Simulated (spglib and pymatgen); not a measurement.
**SrMnV2(AgO4)2 structure problem**

Space group C2/c (No. 15); a = 10.015 Å, b = 5.691 Å, c = 13.933 Å, α = 90.00°, β = 90.80°, γ = 90.00°

```json
[
 {"atom": "Sr", "site": "4e", "symmetry": "2", "x": "0.0000", "y": "0.0828", "z": "0.2500"},
 {"atom": "Mn", "site": "4a", "symmetry": "-1", "x": "0.0000", "y": "0.0000", "z": "0.0000"},
 {"atom": "V", "site": "8f", "symmetry": "1", "x": "0.3265", "y": "0.0390", "z": "0.1301"},
 {"atom": "Ag", "site": "8f", "symmetry": "1", "x": "0.3391", "y": "0.0491", "z": "0.4041"},
 {"atom": "O", "site": "8f", "symmetry": "1", "x": "0.1117", "y": "0.3085", "z": "0.4416"},
 {"atom": "O", "site": "8f", "symmetry": "1", "x": "0.1635", "y": "0.4388", "z": "0.2532"},
 {"atom": "O", "site": "8f", "symmetry": "1", "x": "0.1583", "y": "0.0923", "z": "0.0992"},
 {"atom": "O", "site": "8f", "symmetry": "1", "x": "0.4254", "y": "0.2939", "z": "0.1189"}
]
```

Primitive lattice vectors (Å):
```
 5.0074  -2.8454   0.0000
 5.0074   2.8454   0.0000
-0.1948   0.0000  13.9312
```

### Question
Give the reciprocal lattice vectors (with 2π) and the volume of the Brillouin zone.

### Answer
rows in 1/Å:
```
 0.6274  -1.1041   0.0088
 0.6274   1.1041   0.0088
 0.0000   0.0000   0.4510
```

Zone volume 0.6248 Å⁻³.

### Question
Reduce the Γ-centred 8×8×4 Monkhorst–Pack mesh by symmetry and time reversal: how many points are left?

### Answer
78 of 256.

The structure is the DFT-relaxed one (GGA, GGA+U or r2SCAN) of Materials Project entry mp-541777. By spglib and pymatgen, symprec 0.01 Å.
